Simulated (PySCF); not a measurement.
Gas-phase reaction: Ti(NH2)4 + 4 Cl = TiCl4.NH3 + 3 N + 5 H

Energies from PySCF, thermal terms from the rigid-rotor harmonic-oscillator model, ideal gas at 1 bar. † marks an energy on the PBE0/def2-TZVP geometry and frequencies; other levels use their own. Open shells (unrestricted): Cl (multiplicity 2), N (multiplicity 4), H (multiplicity 2); the rest are closed-shell singlets. Spin-orbit splitting is ignored; it lowers the true energy and changes the entropy of Cl. Adducts (TiCl4.NH3) have no counterpoise correction, and HF, PBE, BLYP, B3LYP and PBE0 lack dispersion. Ti(NH2)4, TiCl4.NH3: computed as isolated molecules; such fragments, hydroxides, amides, oligomers or adducts are transient or little studied in the gas.

M06-2X/def2-TZVP† gives ΔH°(298 K) = 1397 kJ.

What do r2SCAN/def2-TZVP†, PBE/def2-SVP, LDA/def2-TZVP† give?

r2SCAN/def2-TZVP†: 1337 kJ; PBE/def2-SVP: 1424 kJ; LDA/def2-TZVP†: 1640 kJ. For scale, ΔH°(298 K) is 1397 kJ at this level, 1415 kJ at ωB97M-V/def2-TZVP†, and runs from 677 to 2441 kJ over the 18 levels computed.
